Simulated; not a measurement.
System: Tl2PbBr3F3 (vacancy-ordered double perovskite-derived) (R3m).

```yaml
crystal:
  lattice:
    - [3.75226, 2.16637, 5.31589]
    - [-3.75226, 2.16637, 5.31589]
    - [0.00000, -4.33273, 5.31589]
  atoms:
    - { symbol: Tl, position: [0.75358, 0.75358, 0.75358] }
    - { symbol: Tl, position: [0.25321, 0.25321, 0.25321] }
    - { symbol: Pb, position: [0.99258, 0.99258, 0.99258] }
    - { symbol: Br, position: [0.74431, 0.26048, 0.26048] }
    - { symbol: F, position: [0.78298, 0.78298, 0.16942] }
    - { symbol: Br, position: [0.26048, 0.26048, 0.74431] }
    - { symbol: F, position: [0.16942, 0.78298, 0.78298] }
    - { symbol: Br, position: [0.26048, 0.74431, 0.26048] }
    - { symbol: F, position: [0.78298, 0.16942, 0.78298] }
```

The structure was relaxed with PBE-D3(BJ). In the band run's own cell and settings the largest force is 0.23 eV/Å. The runs that relaxed it are not among those shown. Spin-orbit coupling is left out unless a run names it.

Gaps computed with an electronic-structure code without a self-energy: PBE 1.08 eV and HSE06 1.80 eV.

Q: Estimate the G0W0@PBE gap with 4×4×4 mesh, 1304 empty bands, screening to 170 eV, PAW set soft_1 files.

About 2.69 eV: on its mesh the run moves the gap from 1.08 eV by +1.61 eV. Among the scalar-relativistic levels given, HSE06 is nearest (−0.89 eV). Bands and cutoff are finite, so the gap is not at the basis limit. The miss can reach some tenths of an eV and take either sign; the mesh is an error of its own. The many-body steps are scalar-relativistic: spin-orbit coupling is not in them.

Measured cost of this study's runs, whether or not they are used above (Tl2PbBr3F3, 9 atoms, k-mesh 4×4×4, cutoff 420 eV), all on 1 × NVIDIA H100 80GB HBM3 (shared by up to 6 runs) with 2 threads of AMD EPYC 7R13 (Zen 3), shared host:

| run | level | empty bands | screening cutoff | frequencies | wall time |
| --- | --- | --- | --- | --- | --- |
| SCF and bands | PBE | – | – | – | 7 s |
| G0W0 | PBE | 1304 | 170 eV | contour deformation | 4.6 min |
| SCF and bands | HSE06 | – | – | – | 74 s |

[Paths, hosts, dates, memory and timing lines, banners, echoed tables and standing remarks are left out of the program output.]

[Logs are printed without paths, hosts, clocks, repeated set-up lines and the standing remarks that a program may print on its own settings, such as how far it seeks lower states.]

[Runs of the session that timed out or met a known fault of the program may be left out.]

[Cells called generated may have been cut or substituted from an entry of the Crystallography Open Database or the Materials Project.]

[Hosts, paths, dates, database ids (printed as entryN), source tags and the programs' standing remarks are cut or masked in the printed files.]
